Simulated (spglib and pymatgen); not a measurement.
```
CELL_PARAMETERS angstrom
      8.98373     0.00000     0.00000
      0.00000    11.32477     0.00000
      0.00000     0.00000     3.48902
ATOMIC_POSITIONS crystal
  Lu 0.82380 0.08530 0.00000
  Lu 0.17620 0.91470 0.00000
  Lu 0.32380 0.41470 0.00000
  Lu 0.67620 0.58530 0.00000
  Lu 0.44360 0.12910 0.00000
  Lu 0.55640 0.87090 0.00000
  Lu 0.94360 0.37090 0.00000
  Lu 0.05640 0.62910 0.00000
  Co 0.13990 0.17940 0.00000
  Co 0.86010 0.82060 0.00000
  Co 0.63990 0.32060 0.00000
  Co 0.36010 0.67940 0.00000
  B  0.05370 0.06640 0.50000
  B  0.94630 0.93360 0.50000
  B  0.55370 0.43360 0.50000
  B  0.44630 0.56640 0.50000
  B  0.24770 0.08130 0.50000
  B  0.75230 0.91870 0.50000
  B  0.74770 0.41870 0.50000
  B  0.25230 0.58130 0.50000
  B  0.29310 0.23600 0.50000
  B  0.70690 0.76400 0.50000
  B  0.79310 0.26400 0.50000
  B  0.20690 0.73600 0.50000
  B  0.13390 0.31590 0.50000
  B  0.86610 0.68410 0.50000
  B  0.63390 0.18410 0.50000
  B  0.36610 0.81590 0.50000
  B  0.48540 0.28850 0.50000
  B  0.51460 0.71150 0.50000
  B  0.98540 0.21150 0.50000
  B  0.01460 0.78850 0.50000
  B  0.10700 0.47100 0.50000
  B  0.89300 0.52900 0.50000
  B  0.60700 0.02900 0.50000
  B  0.39300 0.97100 0.50000
```

Question: Determine the space group and list the independent atoms.

Answer: Orthorhombic, point group mmm, Pearson symbol oP36; the primitive cell holds 36 atoms. Sites, in one of the equivalent choices of origin:

Space group Pbam (No. 55); a = 8.984 Å, b = 11.325 Å, c = 3.489 Å, α = β = γ = 90.00°

```tsv
atom	site	symmetry	x	y	z
Lu	4g	..m	0.3238	0.4147	0.0000
Lu	4g	..m	0.4436	0.1291	0.0000
Co	4g	..m	0.1399	0.1794	0.0000
B	4h	..m	0.0537	0.0664	0.5000
B	4h	..m	0.2477	0.0813	0.5000
B	4h	..m	0.2931	0.2360	0.5000
B	4h	..m	0.1339	0.3159	0.5000
B	4h	..m	0.4854	0.2885	0.5000
B	4h	..m	0.1070	0.4710	0.5000
```

Coordinates from mp-505543 of the Materials Project (computed, not measured). (spglib and pymatgen; tolerance 0.01 Å.)
